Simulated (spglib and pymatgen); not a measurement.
## Li2CoCl4: a form to analyse

Space group Cmmm (No. 65); a = 7.238 Å, b = 9.831 Å, c = 3.589 Å, α = β = γ = 90.00°

```tsv
atom	site	symmetry	x	y	z
Li	4f	..2/m	0.2500	0.2500	0.5000
Co	2a	mmm	0.0000	0.0000	0.0000
Cl	4h	2mm	0.2713	0.5000	0.5000
Cl	4i	m2m	0.0000	0.2335	0.0000
```

Task: List the strongest reflections for Cu Kα radiation (λ = 1.54184 Å).

Result: Simulated powder pattern, Cu Kα, λ = 1.54184 Å (kinematic, ideal powder, no thermal factors, no anomalous dispersion; the 30 strongest lines at most, above 1 %, up to 2θ = 90°):

| 2θ (°) | d (Å) | I/Imax (%) | hkl |
|---|---|---|---|
| 15.20 | 5.829 | 100 | (110) |
| 18.05 | 4.916 | 14 | (020) |
| 24.60 | 3.619 | 7.2 | (200) |
| 24.80 | 3.589 | 6.4 | (001) |
| 29.22 | 3.056 | 22 | (111) |
| 29.93 | 2.985 | 7.2 | (130) |
| 30.68 | 2.914 | 13 | (220) |
| 30.85 | 2.899 | 14 | (021) |
| 35.21 | 2.549 | 84 | (201) |
| 36.56 | 2.458 | 36 | (040) |
| 39.84 | 2.263 | 6.8 | (221) |
| 46.27 | 1.962 | 15 | (311) |
| 47.94 | 1.897 | 8.2 | (150) |
| 50.43 | 1.810 | 13 | (400) |
| 50.88 | 1.795 | 13 | (002) |
| 51.67 | 1.769 | 47 | (241) |
| 53.42 | 1.715 | 6.5 | (112) |
| 53.64 | 1.709 | 4.8 | (331) |
| 54.72 | 1.678 | 7.3 | (151) |
| 63.88 | 1.457 | 11 | (440) |
| 64.26 | 1.449 | 12 | (042) |
| 65.13 | 1.432 | 3.4 | (510) |
| 66.66 | 1.403 | 7.6 | (351) |
| 72.49 | 1.304 | 4.3 | (152) |
| 74.45 | 1.274 | 7.2 | (402) |
| 84.78 | 1.144 | 4.6 | (601) |
| 85.47 | 1.136 | 5.4 | (203) |
| 85.92 | 1.131 | 9.4 | (442) |
| 87.05 | 1.119 | 3.0 | (512) |
| 88.29 | 1.107 | 8.1 | (281) |

Coordinates from mp-22980 of the Materials Project (computed, not measured). Analysis: spglib and pymatgen, 0.01 Å.
